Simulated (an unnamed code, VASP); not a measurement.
# Cross-check of HfH3 between VASP and the unnamed code

Wanted: the spread between two codes on one cell, functional and k mesh. The cell is taken from a series of runs on this material, whose earlier steps may have relaxed, scaled, displaced or heated it; both programs get it as it stands.

Program: the unnamed code. Level of theory: plane waves, with VASP 6.6.1 beside it; PBEsol. Results are calculated unless marked as measured.

## (1) The starting structure

Symmetry: Pm-3m, No. 221, cubic system. Conventional cell: a = 3.057 Å, b = 3.057 Å, c = 3.057 Å, α = 90.00°, β = 90.00°, γ = 90.00°. Nearest to Hf lie 12 H at 2.16 Å. Nearest to H lie 4 Hf at 2.16 Å and 8 H at 2.16 Å. Farther neighbours are not listed.

## (2) VASP: relaxation of cell and atoms, PBEsol

The relaxed volume is the usual yardstick between codes: in a stiff, nearly cubic crystal its relative difference is about their pressure difference at one cell divided by the bulk modulus.

Lines of VASP's logs that name or quote its potential files are left out.

The input, INCAR:

```
SYSTEM = HfH3
PREC = Accurate
ENCUT = 500
EDIFF = 1E-07
NELM = 120
ISMEAR = 1
SIGMA = 0.15
LREAL = .FALSE.
ALGO = Normal
GGA = PS
NBANDS = 12
LASPH = .TRUE.
LORBIT = 11
LWAVE = .FALSE.
LCHARG = .FALSE.
ISIF = 3
IBRION = 2
NSW = 80
EDIFFG = -0.005
GGA_COMPAT = .FALSE.
NELMIN = 4
KPAR = 2
```

The input, POSCAR:

```
HfH3
1.0
    3.0571940000      0.0000000000      0.0000000000
    0.0000000000      3.0571940000      0.0000000000
    0.0000000000      0.0000000000      3.0571940000
Hf H
1 3
Direct
    0.0000000000      0.0000000000      0.0000000000
    0.0000000000      0.5000000000      0.5000000000
    0.5000000000      0.0000000000      0.5000000000
    0.5000000000      0.5000000000      0.0000000000
```

The input, KPOINTS:

```
Automatic mesh
0
Gamma
12 12 12
0 0 0
```

Potentials, in the order of the species: Hf_pv and H (PBE family, release 64).

On the command line:

```bash
$ mpirun -np 2 vasp_std
```

Numbers of over 12 decimals in the logs are rounded to 6 here.

Output:

```text
[banner, memory and clock lines left out]
running    2 mpi-ranks, on    1 nodes
 distrk:  each k-point on    1 cores,    2 groups
 distr:  one band on    1 cores,    1 groups

 POSCAR found type information on POSCAR HfH
 POSCAR found :  2 types and       4 ions
|                                                                             |
|               ----> ADVICE to this user running VASP <----                  |
|                                                                             |
|     You enforced a specific xc type in the INCAR file but a different       |
|     [... a line on the potential file left out ...]
|     I HOPE YOU KNOW WHAT YOU ARE DOING!                                     |
|                                                                             |

 LDA part: xc-table for (Slater+PW92), standard interpolation
 POSCAR, INCAR and KPOINTS ok, starting setup
 FFT: planning ... GRIDC
 FFT: planning ... GRID_SOFT
 FFT: planning ... GRID
 WAVECAR not read
 entering main loop
       N       E                     dE             d eps       ncg     rms          rms(c)
DAV:   1     0.141616222229E+02    0.14162E+02   -0.66027E+03  2016   0.933E+02
DAV:   2    -0.216847793873E+02   -0.35846E+02   -0.34064E+02  2492   0.189E+02
DAV:   3    -0.227539583973E+02   -0.10692E+01   -0.10583E+01  2548   0.234E+01
DAV:   4    -0.227601327391E+02   -0.61743E-02   -0.61701E-02  2284   0.202E+00
DAV:   5    -0.227601739686E+02   -0.41230E-04   -0.41228E-04  2576   0.152E-01    0.468E+01
DAV:   6    -0.217768263391E+02    0.98335E+00   -0.95354E-01  2208   0.737E+00    0.316E+01
DAV:   7    -0.216947208996E+02    0.82105E-01   -0.10265E+00  2308   0.760E+00    0.503E+00
DAV:   8    -0.216267790548E+02    0.67942E-01   -0.28671E-01  2168   0.410E+00    0.942E-01
DAV:   9    -0.216233976991E+02    0.33814E-02   -0.15855E-02  2244   0.108E+00    0.291E-01
DAV:  10    -0.216234536334E+02   -0.55934E-04   -0.70880E-04  2516   0.197E-01    0.202E-01
DAV:  11    -0.216234631428E+02   -0.95094E-05   -0.15563E-05  2264   0.352E-02    0.222E-02
DAV:  12    -0.216234631320E+02    0.10834E-07   -0.10666E-06  2492   0.857E-03    0.410E-02
DAV:  13    -0.216234630472E+02    0.84767E-07   -0.33953E-07  2196   0.504E-03
   1 F= -.21623463E+02 E0= -.21623424E+02  d E =-.216235E+02
 curvature:   0.00 expect dE= 0.000E+00 dE for cont linesearch  0.000E+00
 trial: gam= 0.00000 g(F)=  0.000E+00 g(S)=  0.875E-03 ort = 0.000E+00 (trialstep = 0.100E+01)
 search vector abs. value=  0.875E-03
 bond charge predicted
       N       E                     dE             d eps       ncg     rms          rms(c)
DAV:   1    -0.216254055160E+02   -0.19424E-02   -0.33736E-02  2092   0.156E+00    0.372E-01
DAV:   2    -0.216242187917E+02    0.11867E-02   -0.15876E-03  2100   0.367E-01    0.213E-01
DAV:   3    -0.216239493308E+02    0.26946E-03   -0.71107E-04  2172   0.222E-01    0.221E-01
DAV:   4    -0.216239439051E+02    0.54257E-05   -0.20314E-05  2432   0.435E-02    0.164E-01
DAV:   5    -0.216239341554E+02    0.97497E-05   -0.15736E-05  2708   0.292E-02    0.548E-03
DAV:   6    -0.216239340639E+02    0.91510E-07   -0.66674E-07  2288   0.700E-03
   2 F= -.21623934E+02 E0= -.21623865E+02  d E =-.471017E-03
 trial-energy change:   -0.000471  1 .order   -0.000459   -0.000875   -0.000044
 step:   1.0492(harm=  1.0535)  dis= 0.00000  next Energy=   -21.623935 (dE=-0.472E-03)
 reached required accuracy - stopping structural energy minimisation
```

OUTCAR, selected parts (step 2):

```text
ion  position               nearest neighbor table
   1  0.000  0.000  0.000-   2 2.16   3 2.16   4 2.16   2 2.16   3 2.16   2 2.16   4 2.16   2 2.16
                             3 2.16   4 2.16   3 2.16   4 2.16
   2  0.000  0.500  0.500-   1 2.16   1 2.16   1 2.16   1 2.16
   3  0.500  0.000  0.500-   1 2.16   1 2.16   1 2.16   1 2.16
   4  0.500  0.500  0.000-   1 2.16   1 2.16   1 2.16   1 2.16

  LATTYP: Found a simple cubic cell.
 ALAT       =     3.0571940000

 Subroutine GETGRP returns: Found 48 space group operations
 (whereof 48 operations were pure point group operations)

The static configuration has the point symmetry O_h .

 Found     84 irreducible k-points:

   k-points           NKPTS =     84   k-points in BZ     NKDIM =     84   number of bands    NBANDS=     12

   dimension x,y,z NGX =    24 NGY =   24 NGZ =   24
   dimension x,y,z NGXF=    48 NGYF=   48 NGZF=   48

   ENCUT  =  500.0 eV  36.75 Ry    6.06 a.u.   5.57  5.57  5.57*2*pi/ulx,y,z

   NELECT =      13.0000    total number of electrons

 k-points in reciprocal lattice and weights: Automatic mesh
   0.00000000  0.00000000  0.00000000       0.001
   0.08333333  0.00000000  0.00000000       0.003
   0.16666667  0.00000000  0.00000000       0.003
   0.25000000  0.00000000  0.00000000       0.003
   0.33333333  0.00000000  0.00000000       0.003
   0.41666667  0.00000000  0.00000000       0.003
   0.50000000  0.00000000  0.00000000       0.002
   0.08333333  0.08333333  0.00000000       0.007
   0.16666667  0.08333333  0.00000000       0.014
[...]
0.50000000  0.50000000  0.41666667       0.003
   0.50000000  0.50000000  0.50000000       0.001

 average (electrostatic) potential at core
       1 -37.2831       2 -31.7397       3 -31.7397       4 -31.7397

 E-fermi :   5.0564

 k-point     1 :       0.0000    0.0000    0.0000
  band No.  band energies     occupation
    ...
      2     -25.6870      2.00000
      3     -25.6870      2.00000
      4      -6.6685      2.00000
      5       0.5179      2.00000
      6       0.5179      2.00000
      7       9.7200      0.00000
      8       9.7200      0.00000
      9       9.7200      0.00000
     10      11.6486      0.00000
     11      11.6486      0.00000
    ...

 k-point     2 :       0.0833    0.0000    0.0000
  band No.  band energies     occupation
    ...
      2     -25.6829      2.00000
      3     -25.6829      2.00000
      4      -6.5167      2.00000
      5       0.5318      2.00000
      6       0.6206      2.00000
      7       9.2599      0.00000
      8       9.2599      0.00000
      9       9.7428      0.00000
     10      11.1223      0.00000
     11      11.1762      0.00000
    ...

 k-point     3 :       0.1667    0.0000    0.0000
  band No.  band energies     occupation
    ...
      2     -25.6717      2.00000
      3     -25.6717      2.00000
      4      -6.0794      2.00000
      5       0.4955      2.00000
      6       0.9271      2.00000
      7       8.3569      0.00000
      8       8.3569      0.00000
      9       9.8057      0.00000
     10      10.0170      0.00000
     11      10.3184      0.00000
    ...

  Total       -0.0078920     -0.0078920     -0.0078920      0.0000000      0.0000000      0.0000000
  in kB       -0.4450141     -0.4450141     -0.4450141      0.0000000      0.0000000      0.0000000
  external PRESSURE =      -0.4450141 kB  Pullay stress =       0.0000000 kB

  energy-cutoff  :      500.00
  volume of cell :       28.41
      direct lattice vectors                 reciprocal lattice vectors
     3.051461390 -0.000000000  0.000000000     0.327711831 -0.000000000  0.000000000
     0.000000000  3.051461390 -0.000000000     0.000000000  0.327711831 -0.000000000
     0.000000000  0.000000000  3.051461390    -0.000000000  0.000000000  0.327711831

 POSITION                                       TOTAL-FORCE (eV/Angst)
 -----------------------------------------------------------------------------------
      0.00000      0.00000      0.00000        -0.000000     -0.000000      0.000000
      0.00000      1.52573      1.52573         0.000000      0.000000      0.000000
      1.52573      0.00000      1.52573        -0.000000      0.000000      0.000000
      1.52573      1.52573     -0.00000        -0.000000      0.000000      0.000000
 -----------------------------------------------------------------------------------
    total drift:                               -0.000000      0.000000     -0.000000

  FREE ENERGIE OF THE ION-ELECTRON SYSTEM (eV)
  ---------------------------------------------------
  free  energy   TOTEN  =       -21.6239340639 eV

  energy  without entropy=      -21.6237276129  energy(sigma->0) =      -21.62386525

 reached required accuracy - stopping structural energy minimisation

 total charge
# of ion       s       p       d       tot
------------------------------------------
    1        0.302   6.468   1.763   8.533
    2        0.531   0.013   0.000   0.543
    3        0.531   0.013   0.000   0.543
    4        0.531   0.013   0.000   0.543
--------------------------------------------------
tot          1.894   6.506   1.763  10.163

[... 3 further parts left out ...]
```

CONTCAR:

```
HfH3
   1.00000000000000
     3.0514613897616609   -0.0000000000000000    0.0000000000000000
     0.0000000000000000    3.0514613897616609   -0.0000000000000000
     0.0000000000000000    0.0000000000000000    3.0514613897616609
  Hf              H
     1     3
Direct
     0.0000000000000000    0.0000000000000000    0.0000000000000000
     0.0000000000000000    0.5000000000000000    0.5000000000000000
     0.5000000000000000    0.0000000000000000    0.5000000000000000
     0.5000000000000000    0.5000000000000000    0.0000000000000000
```

## (3) the unnamed code: relaxation of cell and atoms, PBEsol

The unnamed code runs on its default PAW (the set named soft_2) files.

The same cell, functional, mesh and smearing now go to the unnamed code, which takes its cutoff from its data sets.

The input, input.yaml:

```yaml
crystal:
  lattice:
    - [3.0571936388, 0.0, 0.0]
    - [0.0, 3.0571936388, 0.0]
    - [0.0, 0.0, 3.0571936388]
  atoms:
    - { symbol: Hf, position: [0.0, 0.0, 0.0] }
    - { symbol: H, position: [0.0, 0.5, 0.5] }
    - { symbol: H, position: [0.5, 0.0, 0.5] }
    - { symbol: H, position: [0.5, 0.5, 0.0] }
kpoints:
  mp_grid: { grid: [12, 12, 12] }
hamiltonian:
  xc: pbesol
scf:
  occupations: { method: methfessel_paxton, width: 0.15 }
output:
  forces: true
  stress: true
  eigenvalues: true
relax:
  adjacent_minimum: "off"
  f_tol: 0.001
  max_steps: 60
  cell: { stress_tol: 0.01 }
```

On the command line:

```bash
$ dft run input.yaml --threads 4 --pin off --max-ram 7168MiB --backend cpu --events-out ev --progress --plain --runs-dir out
```

Output:

```text
Engine: dft, aarch64-unknown-linux-gnu
Pseudopotentials: kind: paw
Pseudopotential: Hf, paw, valence charge 26, recommended cutoff 420 eV (normal), Hf.paw
Pseudopotential: H, paw, valence charge 1, recommended cutoff 420 eV (normal), H.paw
Functional definition: PBEsol
  exchange = pbesol_x
  correlation = pbesol_c
Crystal: 4 atoms, lattice volume = 28.574 Å³
Basis set: ecut = 420 eV, 587 PW (Γ), exchange–correlation on 48×48×48 points (8 copies of the dense FFT grid, shifted against one another)
Bands: 19, of which v1, the nominal top of the filled ones, is band 15 counted from 1 (14 counted from 0)
Symmetry: 48 space group operations
Space group: Pm-3m (ITA 221), of the structure as read, at distance tolerance 3.1e-5 Å
k-points: 84 of 1728
Non-local potential: Hf, projectors of the file, l = 0: 3, l = 1: 2, l = 2: 2, l = 3: 3
Non-local potential: H, projectors of the file, l = 0: 2, l = 1: 1
PAW form: soft (Blöchl's): semilocal exchange-correlation on the pseudo side does not see the compensation charge
PAW frozen core: Hf, regenerated for the run's functional, and the local potential with it (the file was generated under x = pbe(κ = 0.804, μ = 0.219515), c = pbe(β = 0.066725))
PAW one-centre angular grid: Hf, 590 points (default); XC on 64 Gauss nodes
PAW one-centre angular grid: H, 110 points (default); XC on 64 Gauss nodes
Initial density: superposition of atomic densities (neutral atoms: chi_scale 0, normalization atom), corrected by the library's trained network
Initial wavefunctions: pseudopotential atomic-orbital guess
Functional: x = pbesol(κ = 0.804, μ = 0.123457), c = pbesol(β = 0.046)
SCF iter   1: F=—  HF=-15646.174482 eV  |F-HF|=—  |Δ(HF+E_count)|=         —  Δρ=1.02e-2  dr2=1.98e-2  ethr=1.77e-3  ⟨swp⟩=4.2  Hψ=6179  notcnv=0
preconditioner: auto → none  [insulator: Δε(μ)=0.128 eV  Ē_g=18.477 eV  σ=0.150 eV  W_gap=0.62  n_scr=6 (ndim 8)  ℏωp=36.1 eV  f_vac=0.000  D(μ)=0.84/eV (n_scr^D=6)  ε∞_Penn≈4.8]
SCF iter   2: F=—  HF=-15646.168516 eV  |F-HF|=—  |Δ(HF+E_count)|=   5.97e-3  S|Δr|=    0.00e0  Δρ=3.08e-3  dr2=1.27e-3  ethr=6.82e-5  ⟨swp⟩=1.0  Hψ=2272  notcnv=0
SCF iter   3: F=—  HF=-15646.168282 eV  |F-HF|=—  |Δ(HF+E_count)|=   2.34e-4  S|Δr|=    0.00e0  Δρ=9.00e-4  dr2=9.55e-5  ethr=4.38e-6  ⟨swp⟩=2.3  Hψ=2801  notcnv=0  defer=2
SCF iter   4: F=—  HF=-15646.168257 eV  |F-HF|=—  |Δ(HF+E_count)|=   2.53e-5  S|Δr|=    0.00e0  Δρ=2.09e-4  dr2=8.82e-6  ethr=3.29e-7  ⟨swp⟩=2.0  Hψ=2705  notcnv=0  defer=1
SCF iter   5: F=—  HF=-15646.168249 eV  |F-HF|=—  |Δ(HF+E_count)|=   7.25e-6  S|Δr|=    0.00e0  Δρ=7.18e-5  dr2=5.03e-7  ethr=3.04e-8  ⟨swp⟩=2.0  Hψ=2785  notcnv=0  defer=2
SCF iter   6: F=-15646.168250 eV  HF=-15646.168250 eV  |F-HF|=8.33e-10  |Δ(HF+E_count)|=   2.88e-7  S|Δr|=    0.00e0  Δρ=2.67e-6  dr2=9.00e-10  ethr=3.45e-10  ⟨swp⟩=5.8  Hψ=6943  notcnv=0
SCF 1 converged in 6 iterations: F = -15646.168250 eV  dr2 = 9.00e-10
  greatest PAW one-centre occupation: 0.998 electrons in one spin orbital (limit 2), on the Hf atom at site 0 (counted from 0), in its partial waves of l = 3
relax step   1: F+E_penalty+E_count = -15646.16824955 eV  Δ(F+E_penalty+E_count) = +0.000e0 eV  max|allowed force component| = 1.375e-30 eV/Å  Δτ_max = 0.0000 Å  P = -0.025 GPa  Ω = 28.574 Å³  (6 SCF iters, dr2 threshold 1.00e-7 eV, accepted)
[...]
relax step   2: F+E_penalty+E_count = -15646.16826869 eV  Δ(F+E_penalty+E_count) = -1.915e-5 eV  max|allowed force component| = 6.707e-31 eV/Å  Δτ_max = 0.0000 Å  P = +0.052 GPa  Ω = 28.559 Å³  energy of the carried Pulay correction = +2.040e-5 eV  (4 SCF iters, dr2 threshold 1.57e-9 eV, rejected (line search))
[...]
relax step   3: F+E_penalty+E_count = -15646.16825654 eV  Δ(F+E_penalty+E_count) = -6.995e-6 eV  max|allowed force component| = 2.321e-31 eV/Å  Δτ_max = 0.0000 Å  P = -0.000 GPa  Ω = 28.569 Å³  energy of the carried Pulay correction = +6.615e-6 eV  (6 SCF iters, accepted)
[...]
relax step   4: F+E_penalty+E_count = -15646.16822460 eV  Δ(F+E_penalty+E_count) = +3.194e-5 eV  max|allowed force component| = 2.301e-31 eV/Å  Δτ_max = 0.0000 Å  P = +0.000 GPa  Ω = 28.569 Å³  stress off target by 4.01e-4 GPa  SCF on the basis re-selected at this cell (its energy is not comparable with the rows above)  (5 SCF iters)
basis re-selected at this cell: Δ(F+E_penalty+E_count) = +3.194e-5 eV, ΔP = +0.000 GPa vs the last step (what re-selecting the basis moved, of the pressure what is left beyond the Pulay correction that the steps carried, after the strain that the cell walked since its last selection, with what the two solves' SCF thresholds leave and, on support functions, any second-order correction that the steps lacked; it is no m [...]
SCF converged after 5 iterations
Stability not checked: this state was not tested for a lower state beside it, because cold or Methfessel-Paxton smearing, or corrected tetrahedra, fill the levels in a way that the test cannot read (fill_not_monotonic; see scf.lower_state_search)
Free energy (F): -15646.168225 eV
Harris-Foulkes:  -15646.168225 eV  (|F-HF|=1.82e-12)
Internal energy: -15646.168238 eV  (E = F + TS)
E sigma→0 (E₀):  -15646.168228 eV
Entropy (-TS):   0.000013 eV (0.003 meV/atom)
Fermi energy:    17.023552 eV
--- Per-component energies (eV) ---
  E_band       = -24.060004
  E_kinetic    = 466.712751
  E_local      = -5599.702892  (includes V_loc(G=0)·N_el)
  E_nonlocal   = -1234.593952
  E_hartree    = 2613.606889
  E_xc         = -325.689638
  E_vxc        = -302.644860  (∫ρ·V_xc dr)
  E_paw        = -6808.189883  (= ΣΔE_a)
  E_vpaw       = 1418.958484  (= ΣTr[D̂ρ^β])
  E_aug_tail   = -0.003306  (compensation charges beyond the density's cutoff)
  E_ewald      = -4759.559299
  E_core_change = 1.251092  (= ΣΔE_core)
  E_smearing   = 0.000013  (= −TS)
  E_closure    = -0.000000  (closes the sum)
  Σ components = -15646.168225   (vs F -15646.168225, Δ=0.00e0)
--- Forces (eV/Å), atoms counted from 1 ---
  atom   1  Hf    -0.00000000     0.00000000    -0.00000000
  atom   2  H      0.00000000     0.00000000     0.00000000
  atom   3  H     -0.00000000     0.00000000     0.00000000
  atom   4  H      0.00000000     0.00000000     0.00000000
  max |Σ_I F_I| component: 3.94e-31 eV/Å
--- Stress (GPa, compression-positive) ---
        0.000401       0.000000       0.000000
        0.000000       0.000401       0.000000
        0.000000       0.000000       0.000401
  P = ⅓ Tr σ = 0.0004 GPa (0.004 kbar)
--- Band table (eV; the first three rows and the last of 84) ---
  k-point 0: bands = [... 11 lower, 5.3335, 12.4910, 12.4910, 21.6387, 21.6387, 21.6387, 23.5424, 23.5424]
  k-point 1: bands = [... 11 lower, 5.4839, 12.5039, 12.5961, 21.1862, 21.1862, 21.6613, 23.0368, 23.0811]
  k-point 2: bands = [... 11 lower, 5.9176, 12.4643, 12.9080, 20.2940, 20.2940, 21.7238, 21.9458, 22.2555]
  k-point 83: bands = [... 11 lower, 10.6310, 10.6310, 10.6310, 20.3369, 22.7476, 22.7476, 22.7476, 23.9698]
--- Relaxed structure (3 steps of the walk, 2 accepted, 1 SCFs on fresh bases) ---
  F+E_penalty+E_count = -15646.16822460 eV   max|allowed force component| = 2.301e-31 eV/Å   (the final SCF, on the basis selected at the relaxed cell)
  cell:  # Å, volume = 28.5690 Å³
    - [3.057021, 0, 0.0]
    - [0, 3.057021, 0.0]
    - [0.0, 0.0, 3.057021]
  atoms:
    - { symbol: Hf, position: [0, 0, 0] }
    - { symbol: H, position: [0, 0.5, 0.5] }
    - { symbol: H, position: [0.5, 0, 0.5] }
    - { symbol: H, position: [0.5, 0.5, 0] }
```

It took 3.9 s on 4 threads of Arm Neoverse V1, shared host; peak memory 0.36 GiB.

The column dr2 measures how far the density is from self-consistency, as an energy; F and HF (Harris–Foulkes) agree once it is small.

## (4) Differences

Known differences besides the potentials themselves: the data sets hold 29 valence electrons in the unnamed code (on its default PAW (the set named soft_2) files) and 13 in VASP; the cutoff is 420 eV in the unnamed code and 500 eV in VASP; the unnamed code makes its cores anew for this functional, VASP keeps those of its PBE data sets; the unnamed code adds a Pulay correction to the stress that steers its cell, VASP none. Total energies have different zeros and are not compared.

The two programs side by side:

```csv
quantity,unnamed code,VASP,difference
volume (Å³),28.57,28.41,+0.55 %
"edge a after relaxation, in the typed setting (Å)",3.057,3.051,+0.18 %
```

(Part 1 of 2 ends here.)

[Lines on the potential files, build, host, timing and source positions are cut from VASP's logs without a mark.]

[Logs are printed without paths, hosts, clocks, repeated set-up lines and the standing remarks that a program may print on its own settings, such as how far it seeks lower states.]

[Hosts, paths, dates, database ids (printed as entryN), source tags and the programs' standing remarks are cut or masked in the printed files.]

[VASP runs that did not converge can be left out without a line of their own.]
